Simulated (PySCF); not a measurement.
Gas-phase reaction: SnH₃F + F₂O = SnHF₃ + H₂O

Energies from PySCF (xtb for GFN2), thermal terms from the rigid-rotor harmonic-oscillator model, ideal gas at 1 bar. † marks an energy on the PBE0/def2-TZVP geometry and frequencies; other levels use their own. MP2 and CCSD(T) freeze the core. All species are closed-shell singlets. B3LYP is the form with VWN-RPA correlation. Sn: scalar-relativistic def2 core potential, no spin-orbit coupling. SnH₃F, SnHF₃: computed as isolated molecules; such fragments, hydroxides, amides, oligomers or adducts are transient or little studied in the gas. MP2 isn't extrapolated to the basis-set limit. CCSD(T) isn't extrapolated to the basis-set limit.

```csv
level,"ΔH°(298 K), kJ"
B3LYP/def2-TZVP†,…
CCSD(T)/def2-SVP†,-846
GFN2-xTB,-662
HF/def2-TZVP†,-941
M06-2X/def2-TZVP†,-916
MP2/def2-TZVPP†,-934
PBE/def2-SVP,…
PBE/def2-TZVP†,…
PBE0/def2-QZVP†,-872
ωB97X-V/def2-TZVP†,…
```

Problem. Complete the blanks.

Solution. 
- B3LYP/def2-TZVP†, ΔH°(298 K), kJ: -850
- PBE/def2-SVP, ΔH°(298 K), kJ: -758
- PBE/def2-TZVP†, ΔH°(298 K), kJ: -808
- ωB97X-V/def2-TZVP†, ΔH°(298 K), kJ: -856
